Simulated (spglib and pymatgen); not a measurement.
**NdBr3 in Cmcm**

Space group Cmcm (No. 63); a = 4.130 Å, b = 13.129 Å, c = 9.240 Å, α = 90.00°, β = 90.00°, γ = 90.00°

```
atom  site  symmetry       x       y       z
----  ----  --------  ------  ------  ------
Nd      4c       m2m  0.0000  0.7423  0.2500
Br      8f       m..  0.0000  0.3517  0.0660
Br      4c       m2m  0.0000  0.0856  0.2500
```

Q: Generate every atomic position in the conventional cell.

A: 16 atoms, in fractional coordinates:

```json
[
 {"atom": "Nd", "x": "0.0000", "y": "0.2577", "z": "0.7500"},
 {"atom": "Nd", "x": "0.0000", "y": "0.7423", "z": "0.2500"},
 {"atom": "Nd", "x": "0.5000", "y": "0.2423", "z": "0.2500"},
 {"atom": "Nd", "x": "0.5000", "y": "0.7577", "z": "0.7500"},
 {"atom": "Br", "x": "0.0000", "y": "0.3517", "z": "0.0660"},
 {"atom": "Br", "x": "0.0000", "y": "0.3517", "z": "0.4340"},
 {"atom": "Br", "x": "0.0000", "y": "0.6483", "z": "0.5660"},
 {"atom": "Br", "x": "0.0000", "y": "0.6483", "z": "0.9340"},
 {"atom": "Br", "x": "0.5000", "y": "0.1483", "z": "0.5660"},
 {"atom": "Br", "x": "0.5000", "y": "0.1483", "z": "0.9340"},
 {"atom": "Br", "x": "0.5000", "y": "0.8517", "z": "0.0660"},
 {"atom": "Br", "x": "0.5000", "y": "0.8517", "z": "0.4340"},
 {"atom": "Br", "x": "0.0000", "y": "0.0856", "z": "0.2500"},
 {"atom": "Br", "x": "0.0000", "y": "0.9144", "z": "0.7500"},
 {"atom": "Br", "x": "0.5000", "y": "0.4144", "z": "0.7500"},
 {"atom": "Br", "x": "0.5000", "y": "0.5856", "z": "0.2500"}
]
```

Coordinates from mp-27975 of the Materials Project (computed, not measured). (spglib and pymatgen; tolerance 0.01 Å.)
